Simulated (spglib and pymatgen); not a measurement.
RbTiI3 structure problem

A powder of RbTiI$_{3}$ is hexagonal.

Simulated powder pattern, Cu Kα, λ = 1.54184 Å (kinematic, ideal powder, no thermal factors, no anomalous dispersion; the 18 strongest lines at most, above 1 %, up to 2θ = 90°):

```
2θ (°)  I/Imax (%)
------  ----------
12.52           15
25.20           15
25.41           19
26.45          4.8
28.28          100
36.09           20
43.38          4.8
44.40           25
46.60           14
47.22          4.1
51.85           16
52.77          4.0
53.48           16
58.49          4.8
66.32          4.8
71.96           13
76.28          4.2
83.33          5.1
```

Index the lines and give the lattice centring and cell parameters.

Centring P, a = b = 14.137 Å, c = 7.010 Å, α = β = 90.00°, γ = 120.00°. Lines: 12.52° (1 1 -2 0), 25.20° (2 2 -4 0), 25.41° (0002), 26.45° (1 0 -1 2), 28.28° (2 2 -4 1), 36.09° (2 2 -4 2), 43.38° (2 1 -3 3), 44.40° (6 0 -6 0), 46.60° (2 2 -4 3), 47.22° (3 1 -4 3), 51.85° (6 0 -6 2), 52.77° (1 0 -1 4), 53.48° (4 4 -8 1), 58.49° (4 4 -8 2), 66.32° (4 4 -8 3), 71.96° (8 2 -10 1), 76.28° (8 2 -10 2), 83.33° (8 2 -10 3). The structure behind the pattern has space group P6₃cm (No. 185); the lines alone need not fix it.

Structure: Materials Project mp-27812, relaxed with DFT. By spglib and pymatgen, symprec 0.01 Å.
